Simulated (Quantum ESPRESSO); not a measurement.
Field gradients of Rb$_{2}$NaSbI$_{6}$ from PBE PAW (JTH datasets; density from pw.x of a modified build of Quantum ESPRESSO, gradients reconstructed from it by a script). The input of pw.x:

```
&CONTROL
  calculation = 'scf'
  prefix = 'x'
  pseudo_dir = './pseudo'
  outdir = './out'
  tprnfor = .true.
/
&SYSTEM
  ibrav = 0
  nat = 10
  ntyp = 4
  ecutwfc = 60
  ecutrho = 240
  occupations = 'fixed'
  nbnd = 46
/
&ELECTRONS
  conv_thr = 1e-11
/
ATOMIC_SPECIES
Rb 85.468 Rb.GGA_PBE-JTH.UPF
Na 22.990 Na.GGA_PBE-JTH.UPF
Sb 121.760 Sb.GGA_PBE-JTH.UPF
I 126.904 I.GGA_PBE-JTH.UPF
CELL_PARAMETERS angstrom
    0.000000000000     6.170130000000     6.170130000000
    6.170130000000     0.000000000000     6.170130000000
    6.170130000000     6.170130000000     0.000000000000
ATOMIC_POSITIONS crystal
Rb     0.750000000000     0.750000000000     0.750000000000
Rb     0.250000000000     0.250000000000     0.250000000000
Na     0.500000000000     0.500000000000     0.500000000000
Sb     0.000000000000     0.000000000000     0.000000000000
I      0.754970000000     0.245030000000     0.245030000000
I      0.245030000000     0.754970000000     0.754970000000
I      0.245030000000     0.754970000000     0.245030000000
I      0.754970000000     0.245030000000     0.754970000000
I      0.245030000000     0.245030000000     0.754970000000
I      0.754970000000     0.754970000000     0.245030000000
K_POINTS automatic
3 3 3 0 0 0
```
Geometry: a computed entry of the Materials Project; it was not checked against measured cells. It is Rb2NaSbI6 in Fm-3m; whether this form has been observed was not checked. Stability against distortions was not tested.

Vzz is the sum of three terms, each taken along its main axis: the smooth valence density, the ions (nucleus and frozen core) with the augmentation charges of all other spheres, and the all-electron minus smooth density in the atom's own sphere. The split hangs on the datasets.  Cores are frozen. I had no test against all-electron runs. Spin–orbit coupling is left out, a limit on I.

```json
[
 {"site": "I (atoms 5, 6, 7, 8, 9, 10)", "smooth valence density": "-0.054", "ions and other spheres": "0.097", "own sphere": "[?]", "Vzz (a.u.)": "[?]"}
]
```

Q: Some entries are withheld; supply them.

A: 
- I (atoms 5, 6, 7, 8, 9, 10), own sphere: 4.191
- I (atoms 5, 6, 7, 8, 9, 10), Vzz (a.u.): 4.235
